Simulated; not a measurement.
The program is run on GeAu (P1, 2 atoms in the cell), and the run fails. The aim is a self-consistent single point with DFT, PBE, plane waves, default PAW files.

Cell that was meant: a = 3.5585 Å, b = 3.5585 Å, c = 3.4729 Å, α = 90.00°, β = 90.00°, γ = 120.00°.

Part of the input:

```yaml
# GeAu
crystal:
  lattice:
    - [1.883065, 0.000000, 0.000000]
    - [-0.941532, 1.630782, 0.000000]
    - [0.000000, 0.000000, 1.837778]
  atoms:
    - { symbol: Au, position: [0.007357, 0.004527, 0.008414] }
    - { symbol: Ge, position: [0.659310, 0.328806, 0.491586] }
```

The program printed (abridged):

```
SCF iter   1: F=—  HF=-17207.883596 eV  |F-HF|=—  |Δ(HF+E_count)|=         —  Δρ=3.26e0  dr2=2.05e2  ethr=1.77e-3  ⟨swp⟩=9.6  Hψ=11769  notcnv=0  defer=1
all-band conjugate gradients solve this SCF's bands
preconditioner: auto → LDOS
SCF iter   2: F=—  HF=-17165.461094 eV  |F-HF|=—  |Δ(HF+E_count)|=    4.24e1  S|Δr|=    0.00e0  Δρ=1.29e0  dr2=4.35e1  ethr=1.77e-3  ⟨swp⟩=9.2  Hψ=11946  notcnv=0  defer=32
   [... lines left out ...]
SCF iter   7: F=—  HF=-17142.335062 eV  |F-HF|=—  |Δ(HF+E_count)|=   7.29e-5  S|Δr|=    0.00e0  Δρ=9.58e-4  dr2=1.46e-5  ethr=8.45e-7  ⟨swp⟩=3.8  Hψ=3879  notcnv=0  defer=31
SCF iter   8: F=—  HF=-17142.335061 eV  |F-HF|=—  |Δ(HF+E_count)|=   9.93e-7  S|Δr|=    0.00e0  Δρ=1.18e-4  dr2=3.60e-7  ethr=4.43e-8  ⟨swp⟩=3.4  Hψ=3875  notcnv=0  defer=31
SCF iter   9: F=-17142.335060 eV  HF=-17142.335060 eV  |F-HF|=2.43e-9  |Δ(HF+E_count)|=   1.52e-7  S|Δr|=    0.00e0  Δρ=1.85e-5  dr2=4.67e-9  ethr=3.03e-10  ⟨swp⟩=15.7  Hψ=15895  notcnv=0
Error: refused after 9 iterations: one_centre_occupation = 2.20e0 (threshold 2.00e0); read on the Au atom at site 0 (counted from 0), in its partial waves of l = 1. The loop had accepted its state. The figure is how many electrons the atom's PAW partial-wave expansion lays in one spin orbital inside its sphere. Of a state that the partial waves describe, at an atom whose sphere does not reach far into another's, it is at most what a level can hold: about one, and more with the corrected tetrahedra; the threshold leaves room over one. Most likely the run has filled a ghost state, a level that the dataset's projectors bind and the atom lacks (a dataset that is sound under one [...]
```

### Question
Find the mistake and give the fix.

### Answer
The fault is this: lattice multiplied by the bohr radius once too often. 1 bohr is 0.529 Å, so a mix-up scales every length by 1.89 or 0.529 and the volume by 6.75 or 0.148. To fix it, give the lengths in the unit that the key or card expects. The run ended without a result after 9 iterations.

An input that runs soundly differs in these lines (not the only fix; some lines may just follow from the change or write a value another way):
```diff
-    - [1.883065, 0.000000, 0.000000]
-    - [-0.941532, 1.630782, 0.000000]
-    - [0.000000, 0.000000, 1.837778]
+    - [3.558477, 0.000000, 0.000000]
+    - [-1.779238, 3.081731, 0.000000]
+    - [0.000000, 0.000000, 3.472897]
```

With that input, the run converged in 6 iterations: free energy E − TS (on the zero of these files) -17443.9395 eV; Fermi level (on the code's own zero) 14.82 eV; pressure 7.05 GPa; largest force (vector length) 0.198 eV/Å (DFT, PBE, plane waves, default PAW files).

On the sound input: the starting cell was generated: these elements placed on a structure prototype, without a prior relaxation; it need not be a known phase or ordering of this composition. Its atoms were displaced at random. Spin-orbit coupling is off. With a pressure of about 7 GPa the cell is away from its equilibrium volume at this level. The program's pressure includes its estimate of the finite-basis (Pulay) stress. Without a gap this mesh is coarse (it stands for a supercell whose shortest vector is 17 Å).
